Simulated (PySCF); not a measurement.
Job for PySCF: R-HF/3-21G on C3H9N (SMILES CCCN).

```python
from pyscf import gto, scf, dft, mp
from pyscf.data.elements import chemcore

mol = gto.M(
    atom='''
    C     1.27921967    0.79948253    0.05496569
    C     0.70204888   -0.51377189   -0.46846174
    C    -0.74642833   -0.75022082   -0.05325254
    N    -1.63841590    0.26503365   -0.61967256
    H     2.33273367    0.90113959   -0.21081584
    H     0.75675839    1.66120537   -0.36536697
    H     1.20485907    0.85621599    1.14465050
    H     0.75872137   -0.53185575   -1.56004491
    H     1.30601018   -1.34859410   -0.10045897
    H    -0.79624078   -0.80773111    1.04584774
    H    -1.07121876   -1.72123142   -0.43430347
    H    -1.48070349    1.16576731   -0.18373848
    H    -2.60734396    0.02456064   -0.44951149
    ''',
    basis='3-21g',
    charge=0, spin=0, verbose=3, max_memory=1800)
mf = scf.RHF(mol)
mf.conv_tol = 1e-8
mf.max_cycle = 100
mf.kernel()
if not mf.converged:
    mf = mf.newton().run(mf.mo_coeff, mf.mo_occ)
```

Q: Give the final energy of this run.

A: -172.3208 hartree.
